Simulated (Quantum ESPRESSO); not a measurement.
Field gradients of NaTl2GaF6 from PBE PAW (JTH datasets; density from pw.x of a modified build of Quantum ESPRESSO, gradients reconstructed from it by a script). The input of pw.x:

```
&CONTROL
  calculation = 'scf'
  prefix = 'x'
  pseudo_dir = './pseudo'
  outdir = './out'
  tprnfor = .true.
/
&SYSTEM
  ibrav = 0
  nat = 10
  ntyp = 4
  ecutwfc = 60
  ecutrho = 240
  occupations = 'fixed'
  nbnd = 49
/
&ELECTRONS
  conv_thr = 1e-11
/
ATOMIC_SPECIES
Na 22.990 Na.GGA_PBE-JTH.UPF
Tl 204.380 Tl.GGA_PBE-JTH.UPF
Ga 69.723 Ga.GGA_PBE-JTH.UPF
F 18.998 F.GGA_PBE-JTH.UPF
CELL_PARAMETERS angstrom
    0.000000000000     4.283365000000     4.283365000000
    4.283365000000     0.000000000000     4.283365000000
    4.283365000000     4.283365000000     0.000000000000
ATOMIC_POSITIONS crystal
Na     0.500000000000     0.500000000000     0.500000000000
Tl     0.250000000000     0.250000000000     0.250000000000
Tl     0.750000000000     0.750000000000     0.750000000000
Ga     0.000000000000     0.000000000000     0.000000000000
F      0.226330000000     0.773670000000     0.773670000000
F      0.773670000000     0.226330000000     0.226330000000
F      0.773670000000     0.226330000000     0.773670000000
F      0.226330000000     0.773670000000     0.226330000000
F      0.773670000000     0.773670000000     0.226330000000
F      0.226330000000     0.226330000000     0.773670000000
K_POINTS automatic
5 5 5 0 0 0
```
Geometry: a computed entry of the Materials Project; it was not checked against measured cells. It is NaTl2GaF6 in Fm-3m; whether this form has been observed was not checked. Stability against distortions was not tested.

Vzz is the sum of three terms, each taken along its main axis: the smooth valence density, the ions (nucleus and frozen core) with the augmentation charges of all other spheres, and the all-electron minus smooth density in the atom's own sphere. The split hangs on the datasets.  Cores are frozen. Against all-electron runs on small test molecules, this scheme's |Vzz| missed by −6 to +4 % (−29 % in KF) on F.

```csv
site,smooth valence density,ions and other spheres,own sphere,Vzz (a.u.)
"F (atoms 5, 6, 7, 8, 9, 10)",-0.149,0.304,___,___
```

Q: What belongs in the gaps?

A: 
- F (atoms 5, 6, 7, 8, 9, 10), own sphere: 0.751
- F (atoms 5, 6, 7, 8, 9, 10), Vzz (a.u.): 0.907
